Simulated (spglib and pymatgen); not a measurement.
## LiMnGaF₆ structure problem

A powder of LiMnGaF6 is trigonal.

Simulated powder pattern, Fe Kα, λ = 1.93735 Å (kinematic, ideal powder, no thermal factors, no anomalous dispersion; the 18 strongest lines at most, above 1 %, up to 2θ = 90°):

```csv
2θ (°),I/Imax (%)
25.38,93
27.60,89
34.73,100
37.84,57
44.74,24
46.12,38
51.04,64
52.13,8.7
54.75,17
57.84,19
60.00,11
67.42,91
72.12,26
73.29,12
75.96,17
82.47,37
83.46,9.6
87.68,13
```

Problem. What lattice and cell parameters give these lines?

Solution. Centring P, a = b = 8.8177 Å, c = 4.7960 Å, α = β = 90.00°, γ = 120.00°. Lines: 25.38° (1 1 -2 0), 27.60° (1 0 -1 1)+(0 1 -1 1), 34.73° (1 1 -2 1), 37.84° (0 2 -2 1)+(2 0 -2 1), 44.74° (3 0 -3 0), 46.12° (2 1 -3 1)+(1 2 -3 1), 51.04° (3 0 -3 1)+(0 3 -3 1), 52.13° (2 2 -4 0), 54.75° (1 1 -2 2), 57.84° (2 2 -4 1), 60.00° (3 1 -4 1)+(1 3 -4 1), 67.42° (0 3 -3 2)+(3 0 -3 2), 72.12° (2 3 -5 1)+(3 2 -5 1), 73.29° (2 2 -4 2), 75.96° (1 4 -5 1)+(4 1 -5 1), 82.47° (3 3 -6 0), 83.46° (0 5 -5 1)+(5 0 -5 1), 87.68° (2 1 -3 3)+(1 2 -3 3). The structure behind the pattern has space group P321 (No. 150); the lines alone need not fix it.

Coordinates from mp-504460 of the Materials Project (computed, not measured). Worked out with spglib and pymatgen to 0.01 Å.
